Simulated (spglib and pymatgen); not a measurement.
Space group P-4m2 (No. 115); a = 4.0618 Å, b = 4.0618 Å, c = 10.8997 Å, α = 90.00°, β = 90.00°, γ = 90.00°

```csv
atom,site,symmetry,x,y,z
Pr,2g,2mm.,0.0000,0.5000,0.2481
Mn,1d,-4m2,0.0000,0.0000,0.5000
Mn,1a,-4m2,0.0000,0.0000,0.0000
Mn,1c,-4m2,0.5000,0.5000,0.5000
Co,1b,-4m2,0.5000,0.5000,0.0000
Ge,2g,2mm.,0.5000,0.0000,0.1223
Ge,2g,2mm.,0.5000,0.0000,0.3751
```

**Question.** Do the factor-group analysis of the Γ-point phonons.

**Answer.** Point group -42m, 10 atoms in the primitive cell, 30 modes. Γ = 3A1 + 7B2 + 10E. Acoustic: B2 + E. IR active: 6B2 + 9E. Raman active: 3A1 + 6B2 + 9E. Silent: none. (Labels as in phonopy's character tables, standard setting.)

**Question.** Can this crystal be polar, piezoelectric or chiral, and how many independent tensor components has it?

**Answer.** 
```
Property                                                                                Value
------------------------  -------------------------------------------------------------------
Point group                                                                              -42m
Centre of inversion                                                                        no
Chiral (Sohncke) group                                                                     no
Spontaneous polarisation                                                            forbidden
Dielectric tensor                                       2 independent; non-zero ε11, ε22, ε33
Piezoelectric tensor                               2 independent; non-zero d15, d24, d31, d32
Elastic tensor            6 independent; non-zero C11, C12, C13, C22, C23, C33, C44, C55, C66
```

(Cartesian frame: a along x, b in the xy plane; Voigt indices.)

The structure is the DFT-relaxed one (GGA, GGA+U or r2SCAN) of Materials Project entry mp-1220027. (spglib and pymatgen; tolerance 0.01 Å.)
